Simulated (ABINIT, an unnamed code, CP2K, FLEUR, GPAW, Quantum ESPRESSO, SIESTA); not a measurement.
## One structure in several programs: ZrCu5 (P1, 6 atoms in the cell)

Self-consistent single point.

```xyz
6
Lattice="0.0000 3.4115 3.4115 3.4115 0.0000 3.4115 3.4115 3.4115 0.0000" Properties=species:S:1:pos:R:3 pbc="T T T"
Zr    -0.0511     0.0286     0.0549
Cu     5.1138     5.0893     5.0876
Cu     4.3506     2.4466     4.2519
Cu     2.5734     2.6489     2.6071
Cu     2.6390     4.2221     4.2340
Cu     4.1378     4.3281     2.5280
```

All programs got the same cell, k-point mesh and kind of occupations (in the unnamed code's words: kpoints.mp_grid.grid = 4 4 4; scf.occupations.method = gaussian; scf.occupations.width = 0.0037 Ry); potentials, basis and cutoffs are each program's usual ones.

```json
[
 {"code": "SIESTA", "model": "LDA PW92, numerical atomic orbitals DZP, PseudoDojo LDA standard norm-conserving potentials (rewritten from UPF to PSML)", "pressure (GPa)": "-9.56", "largest force (eV/Å)": "1.350", "k-points": "44", "cutoff": "grid 300 Ry"},
 {"code": "GPAW", "model": "LDA (Perdew-Wang 92), GPAW PAW datasets LDA (gpaw-data 1.0.1)", "pressure (GPa)": "-5.61", "largest force (eV/Å)": "1.449", "k-points": "36", "cutoff": "800 eV"},
 {"code": "FLEUR", "model": "LDA (Perdew-Zunger), all-electron FLAPW (FLEUR), scalar-relativistic valence", "pressure (GPa)": "–", "largest force (eV/Å)": "1.441", "k-points": "36", "cutoff": "Kmax 4 1/bohr"},
 {"code": "Quantum ESPRESSO", "model": "LDA (PZ), PSlibrary PAW (LDA) pseudopotentials", "pressure (GPa)": "-6.00", "largest force (eV/Å)": "1.421", "k-points": "36", "cutoff": "55 Ry"},
 {"code": "ABINIT", "model": "LDA (PW92), PAW (JTH v2.0 LDA PAW)", "pressure (GPa)": "-6.15", "largest force (eV/Å)": "1.423", "k-points": "36", "cutoff": "30 Ha"},
 {"code": "unnamed code", "model": "LDA (PW92), PAW files made with PBE", "pressure (GPa)": "-5.81", "largest force (eV/Å)": "1.398", "k-points": "36", "cutoff": "30.9 Ry"},
 {"code": "CP2K", "model": "LDA (Pade form), GPW, DZVP-MOLOPT-SR-GTH basis, GTH-PADE potentials (GTH_POTENTIALS)", "pressure (GPa)": "-3.61", "largest force (eV/Å)": "1.494", "k-points": "36", "cutoff": "grid 600 Ry"}
]
```

Size of the force on each atom (eV/Å): Sizes of forces hide their directions.

```csv
code,Zr1,Cu2,Cu3,Cu4,Cu5,Cu6
SIESTA,0.568,0.257,1.350,1.333,1.238,1.331
GPAW,0.590,0.193,1.373,1.449,1.401,1.323
FLEUR,0.583,0.185,1.403,1.441,1.385,1.338
Quantum ESPRESSO,0.599,0.190,1.374,1.421,1.367,1.313
ABINIT,0.589,0.186,1.371,1.423,1.365,1.310
unnamed code,0.593,0.187,1.360,1.398,1.343,1.296
CP2K,0.603,0.199,1.425,1.494,1.452,1.365
```

A dash marks a value that a program does not give, or that is left out as unsure.

The spread over the programs that give each value: pressure within 5.95 GPa; largest force within 0.144 eV/Å.

The starting cell comes from a database of computed structures (which also holds hypothetical and non-ambient phases and stackings), without a prior relaxation at this level. Its atoms were displaced at random from the sites of space group no. 216. On the unnamed code's run: Spin polarisation is off. In the base run, with a pressure of about -6 GPa the cell is away from its equilibrium volume at this level. In the base run, forces exceed 1 eV/Å.

**Question.** Why do the programs differ, and what cannot be compared?

**Answer.** Differences of this kind can come from the potentials, where these differ, and from what each basis and cutoff leave unconverged. The valence holds different numbers of electrons (SIESTA 107, GPAW 67, FLEUR 67, Quantum ESPRESSO 67, ABINIT 107, the unnamed code 107, CP2K 67). The zero of total energies and Fermi levels follows the potentials and each program's conventions, so they are not compared here. SIESTA and CP2K use small atom-centred bases, whose incompleteness enters pressures, forces and empty levels differently from a plane-wave cutoff. FLEUR treats all electrons, but the usual bases taken here (sphere radii, linearisation, local orbitals, empty states) were not tested for convergence, so the values are no reference for the others. The unnamed code's pressure is given at a fixed set of plane waves, as the other plane-wave codes print theirs; with its correction for the finite basis it is -5.74 GPa. The unnamed code's smearing width was typed in Ry to four decimals, so it matches the others to a few per cent. The same LDA comes in different parametrisations, which differ slightly. The programs reduce the same mesh by symmetry to different extents, which changes the work and not the result. In the pressure, SIESTA (by 3.65) and CP2K (by 2.30) lie more than 1 GPa from the median of the plane-wave programs. In the force vectors, SIESTA (by 0.133) and CP2K (by 0.087) lie more than 0.08 eV/Å from the median of the plane-wave programs.

Keys are those of the unnamed code.
